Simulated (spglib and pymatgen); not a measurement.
Simulated powder pattern, Fe Kα, λ = 1.93735 Å (kinematic, ideal powder, no thermal factors, no anomalous dispersion; the 14 strongest lines at most, above 1 %, up to 2θ = 90°):

```json
[
 {"2θ (°)": "19.46", "I/Imax (%)": "22"},
 {"2θ (°)": "37.76", "I/Imax (%)": "13"},
 {"2θ (°)": "39.51", "I/Imax (%)": "100"},
 {"2θ (°)": "45.94", "I/Imax (%)": "35"},
 {"2θ (°)": "50.34", "I/Imax (%)": "14"},
 {"2θ (°)": "60.93", "I/Imax (%)": "7.3"},
 {"2θ (°)": "67.00", "I/Imax (%)": "42"},
 {"2θ (°)": "70.51", "I/Imax (%)": "6.6"},
 {"2θ (°)": "79.56", "I/Imax (%)": "1.8"},
 {"2θ (°)": "80.66", "I/Imax (%)": "43"},
 {"2θ (°)": "85.06", "I/Imax (%)": "11"},
 {"2θ (°)": "88.34", "I/Imax (%)": "3.6"}
]
```

Q: Pick the candidate that matches the pattern.
(A) Tl2Ge2O7, Fd-3m, origin choice 1 (No. 227), a = b = c = 9.9280 Å, α = β = γ = 90.00°
(B) TlCrO3, Pnma (No. 62), a = 5.5218 Å, b = 7.8191 Å, c = 5.4168 Å, α = β = γ = 90.00°
(C) Cs4Tl2O, R-3m, hexagonal axes (No. 166), a = b = 12.4261 Å, c = 20.8954 Å, α = β = 90.00°, γ = 120.00°

A: A, Tl2Ge2O7, Fd-3m, origin choice 1 (No. 227), a = b = c = 9.9280 Å, α = β = γ = 90.00°

Other candidates: TlCrO3, DFT-relaxed, Materials Project mp-1105306; Cs4Tl2O, DFT-relaxed, Materials Project mp-1192166.

Coordinates from mp-755159 of the Materials Project (computed, not measured). By spglib and pymatgen, symprec 0.01 Å.
